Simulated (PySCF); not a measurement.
Gas-phase reaction: C4H10 (n-butane) + 6 CH3SiH2 = 4 ethylsilane + 2 CH3SiH

Computed with PySCF and rigid-rotor harmonic-oscillator thermochemistry at 1 bar. † marks an energy on the PBE0/def2-TZVP geometry and frequencies; other levels use their own. 6-31G* has spherical d functions here. Open shells (unrestricted): CH3SiH2 (multiplicity 2); the rest are closed-shell singlets. B3LYP is the form with VWN-RPA correlation. CH3SiH2, CH3SiH: computed as isolated molecules; such fragments, hydroxides, amides, oligomers or adducts are transient or little studied in the gas.

HF/def2-TZVP† gives ΔH°(298 K) = -227 kJ.

What do PBE/def2-TZVP†, HF/6-31G*, B3LYP/def2-TZVP† give?

PBE/def2-TZVP†: -373 kJ; HF/6-31G*: -247 kJ; B3LYP/def2-TZVP†: -405 kJ. For scale, ΔH°(298 K) is -227 kJ at this level, -489 kJ at ωB97M-V/def2-TZVP†, and runs from -659 to -227 kJ over the 18 levels computed.
